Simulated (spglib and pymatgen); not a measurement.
Simulated powder pattern, Cu Kα, λ = 1.54184 Å (kinematic, ideal powder, no thermal factors, no anomalous dispersion; the 14 strongest lines at most, above 1 %, up to 2θ = 90°):

```
2θ (°)  I/Imax (%)
------  ----------
31.28          100
34.44           42
36.27           28
37.03           89
39.23           22
41.42           46
43.29           22
43.44           16
55.67           19
57.72           19
59.50           21
65.25           29
69.67           32
86.75           18
```

Problem. To which candidate does the pattern belong?
A) SmSnAu, P6₃mc (No. 186), a = b = 4.7182 Å, c = 7.5852 Å, α = β = 90.00°, γ = 120.00°
B) Mn3SnN, Pm-3m (No. 221), a = b = c = 3.8789 Å, α = β = γ = 90.00°
C) Sm(MnSn)6, P6/mmm (No. 191), a = b = 5.7193 Å, c = 9.1855 Å, α = β = 90.00°, γ = 120.00°
D) SmSnIr, P-62m (No. 189), a = b = 7.4001 Å, c = 4.1424 Å, α = β = 90.00°, γ = 120.00°

Solution. C, Sm(MnSn)6, P6/mmm (No. 191), a = b = 5.7193 Å, c = 9.1855 Å, α = β = 90.00°, γ = 120.00°

Other candidates: SmSnIr, DFT-relaxed, Materials Project mp-1206857; SmSnAu, DFT-relaxed, Materials Project mp-4304; Mn3SnN, DFT-relaxed, Materials Project mp-505571.

Structure: Materials Project mp-1104709, relaxed with DFT. By spglib and pymatgen, symprec 0.01 Å.
